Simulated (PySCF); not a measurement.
Gas-phase reaction: B(OH)3 + 6 B = BH3 + 3 B2O

Method: PySCF energies plus ideal-gas RRHO corrections (1 bar). † marks an energy on the PBE0/def2-TZVP geometry and frequencies. Open shells (unrestricted): B (multiplicity 2); the rest are closed-shell singlets. Spin-orbit splitting is ignored; it lowers the true energy and changes the entropy of B. Strong static correlation: B2O.

LDA/def2-TZVP† gives ΔH°(298 K) = -1986 kJ.

Q: What do PBE/def2-TZVP†, ωB97M-V/def2-TZVP†, M06-2X/def2-TZVP† give?

A: PBE/def2-TZVP†: -1825 kJ; ωB97M-V/def2-TZVP†: -1878 kJ; M06-2X/def2-TZVP†: -1857 kJ. For scale, ΔH°(298 K) is -1986 kJ at this level, -1878 kJ at ωB97M-V/def2-TZVP†, and runs from -3068 to -1493 kJ over the 20 levels computed.
